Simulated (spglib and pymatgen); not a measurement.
Space group P4₂/nmc, origin choice 1 (No. 137); a = b = 9.059 Å, c = 12.732 Å, α = β = γ = 90.00°

```json
[
 {"atom": "Cd", "site": "8g", "symmetry": ".m.", "x": "0.0000", "y": "0.2430", "z": "0.3530"},
 {"atom": "Cd", "site": "8g", "symmetry": ".m.", "x": "0.2858", "y": "0.0000", "z": "0.3810"},
 {"atom": "Cd", "site": "8g", "symmetry": ".m.", "x": "0.2182", "y": "0.0000", "z": "0.1029"},
 {"atom": "As", "site": "8f", "symmetry": "..2", "x": "0.2567", "y": "0.2567", "z": "0.0000"},
 {"atom": "As", "site": "4d", "symmetry": "2mm.", "x": "0.5000", "y": "0.0000", "z": "0.2402"},
 {"atom": "As", "site": "4c", "symmetry": "2mm.", "x": "0.0000", "y": "0.0000", "z": "0.2430"}
]
```

Question: Which reflections appear in the electron diffraction pattern down [1 -1 0]?

Answer: one of each Friedel pair, out to 0.63 1/Å (kinematic intensities, thin crystal, no double diffraction; above 0.5 % of the strongest):

```
hkl     g (1/Å)  d (Å)  I (%)
------  -------  -----  -----
220       0.312  3.203     16
004       0.314  3.183     14
224       0.443  2.258    100
2 2 -4    0.443  2.258    100
440       0.624  1.601     48
008       0.628  1.591     35
```

The structure is the DFT-relaxed one (GGA, GGA+U or r2SCAN) of Materials Project entry mp-1372. Analysis: spglib and pymatgen, 0.01 Å.
